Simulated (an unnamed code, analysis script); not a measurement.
**Integrating the holding field of AlCo**

For AlCo, rebuild E(M) from the holding fields alone, and find where a free run should settle.

Main program and level: unnamed code; PBE, PAW set soft_2.

### 1. Set-up

It takes space group Pm-3m (No. 221, cubic). The conventional cell has a = 2.819 Å, b = 2.819 Å, c = 2.819 Å, α = 90.00°, β = 90.00°, γ = 90.00°. Nearest to Al lie 8 Co at 2.44 Å. Nearest to Co lie 8 Al at 2.44 Å. Farther neighbours are not listed.

The cell comes from the Materials Project, a database of computed structures, and the real compound, where it exists, may take another one.

### 2. One of the runs

input.yaml reads:

```yaml
crystal:
  lattice:
    - [2.81940321, 0.0, 0.0]
    - [0.0, 2.81940321, 0.0]
    - [0.0, 0.0, 2.81940321]
  atoms:
    - { symbol: Al, position: [0.0, 0.0, 0.0] }
    - { symbol: Co, position: [0.5, 0.5, 0.5], spin: 0.1 }
magnetization:
  spin_polarized: true
  initial_magnetization: 0.1
  spin_locking: { lock_magnetization: hard }
kpoints:
  mp_grid: { grid: [14, 14, 14] }
hamiltonian:
  xc: pbe
scf:
  occupations: { method: fermi_dirac, width: 0.1 }
  max_iter: 120
  convergence: { dr2_threshold: 1.0e-08 }
basis:
  ecutwfc: 420.0
```

The run is started by

```bash
> dft run input.yaml --threads 1 --pin off --max-ram 2560MiB --backend cpu --events-out ev --progress --plain --runs-dir out
```

Numbers of over 12 decimals in the logs are rounded to 6 here.

The program printed:

```text
Engine: dft, aarch64-unknown-linux-gnu
Pseudopotentials: kind: paw
Pseudopotential: Al, paw, valence charge 3, recommended cutoff 420 eV (normal), Al.paw
Pseudopotential: Co, paw, valence charge 17, recommended cutoff 420 eV (normal), Co.paw
Functional definition: PBE
  parameter kappa = 0.804
  parameter beta = 0.066725
  exchange = pbe_x(kappa = kappa, mu = beta*pi^2/3)
[...]
E_nonlocal   = 466.570902
  E_hartree    = 1570.938898
  E_xc         = -201.393314
  E_vxc        = -237.671052  (∫ρ·V_xc dr)
  E_paw        = -1985.445603  (= ΣΔE_a)
  E_vpaw       = -497.587522  (= ΣTr[D̂ρ^β])
  E_aug_tail   = 0.000109  (compensation charges beyond the density's cutoff)
  E_ewald      = -2368.048262
  E_smearing   = -0.027252  (= −TS)
  E_closure    = 0.000000  (closes the sum)
  Σ components = -5664.833259   (vs F -5664.833259, Δ=0.00e0)
[key lines of the parts left out:]
SCF converged after 11 iterations
Magnetization: 0.1000 μB (10.0500 up, 9.9500 down)
Free energy (F): -5664.833259 eV
Fermi energy:    14.987496 (↑ 15.047643, ↓ 14.927349) eV
```

Wall time 4.8 s (1 thread of Arm Neoverse V2, shared host); peak memory 0.32 GiB.

### 3. The table

The runs differ in the fixed total moment M alone. Energies count from a run without spin. The field is B = (E_F↑ − E_F↓)/2μB.

| M (μB a cell) | E (meV a cell) | B (T) |
| --- | --- | --- |
| 0.1 | 2.83 | 1039 |
| 0.2 | 12.88 | 2435 |
| 0.3 | ? | 3619 |
| 0.4 | 54.38 | 4581 |
| 0.5 | 82.90 | 5234 |
| 0.6 | 114.77 | 5776 |
| 0.7 | 149.85 | 6359 |
| 0.8 | 188.50 | 6998 |
| 0.9 | 230.90 | 7660 |

Wanted: E at M = 0.3 μB.

### 4. The relation

Moving δN electrons from the down to the up channel costs (E_F↑ − E_F↓) δN and raises M by 2 μB δN, so dE/dM = (E_F↑ − E_F↓)/2μB = B, and one tesla is 0.05788 meV per μB. Between neighbours the trapezoid rule gives ΔE ≈ ½ (B₁ + B₂) ΔM × 0.05788:

| from M | to M | ΔE by the rule (meV) | ΔE of the runs (meV) |
| --- | --- | --- | --- |
| 0.1 | 0.2 | 10.06 | 10.05 |
| 0.2 | 0.3 | 17.52 | ? |
| 0.3 | 0.4 | 23.73 | ? |
| 0.4 | 0.5 | 28.41 | 28.52 |
| 0.5 | 0.6 | 31.86 | 31.87 |
| 0.6 | 0.7 | 35.12 | 35.09 |
| 0.7 | 0.8 | 38.66 | 38.64 |
| 0.8 | 0.9 | 42.42 | 42.41 |

So E(0.3) ≈ 12.88 + ½ × (2435 + 3619) × 0.1 × 0.05788 = 30.40 meV.

### 5. Summary of results

```yaml
predicted_energy: 30.4 meV
computed_energy: 30.5 meV
```

**Reading.** The rule predicts 30.40 meV, and the run gave 30.49 meV; the trapezoid rule takes B as linear between the points. The field is positive throughout, so E rises with M over the whole range and no moment in it is held without a field. Only parallel starts were used; spin–orbit coupling and spin fluctuations are left out. Energies are free energies at a smearing of 0.1 eV, and with partly filled levels differences shift, at times strongly, as the smearing goes to zero.

[Logs and program files are shortened in this print: banners, set-up blocks, solver, clock and traceback lines can be left out without a mark of their own.]

[Logs are printed without paths, hosts, clocks, repeated set-up lines and the standing remarks that a program may print on its own settings, such as how far it seeks lower states.]

[Hosts, paths, dates, database ids (printed as entryN), source tags and the programs' standing remarks are cut or masked in the printed files.]
